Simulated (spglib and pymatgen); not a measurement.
# Tm12In2Fe3 in I4/mmm

Space group I4/mmm (No. 139); a = 9.5730 Å, b = 9.5730 Å, c = 9.3835 Å, α = 90.00°, β = 90.00°, γ = 90.00°

```tsv
atom	site	symmetry	x	y	z
Tm	16n	.m.	0.0000	0.2397	0.1907
Tm	8h	m.2m	0.3083	0.3083	0.0000
In	4c	mmm.	0.0000	0.5000	0.0000
Fe	4e	4mm	0.0000	0.0000	0.3800
Fe	2a	4/mmm	0.0000	0.0000	0.0000
```

**Question.** How many optical modes are there at Γ, of which symmetry, and which show in IR and Raman spectra?

**Answer.** Point group 4/mmm, 17 atoms in the primitive cell, 51 modes. Γ = 4A1g + 2A2g + 3B1g + 2B2g + 5Eg + A1u + 6A2u + 2B1u + 3B2u + 9Eu. Acoustic: A2u + Eu. IR active: 5A2u + 8Eu. Raman active: 4A1g + 3B1g + 2B2g + 5Eg. Silent: 2A2g + A1u + 2B1u + 3B2u. (Labels as in phonopy's character tables, standard setting.)

**Question.** Can this crystal be polar, piezoelectric or chiral, and how many independent tensor components has it?

**Answer.** 
- Point group = 4/mmm
- Centre of inversion = yes
- Chiral (Sohncke) group = no
- Spontaneous polarisation = forbidden
- Dielectric tensor = 2 independent; non-zero ε11, ε22, ε33
- Piezoelectric tensor = all zero
- Elastic tensor = 6 independent; non-zero C11, C12, C13, C22, C23, C33, C44, C55, C66

(Cartesian frame: a along x, b in the xy plane; Voigt indices.)

Coordinates from mp-1208192 of the Materials Project (computed, not measured). Worked out with spglib and pymatgen to 0.01 Å.
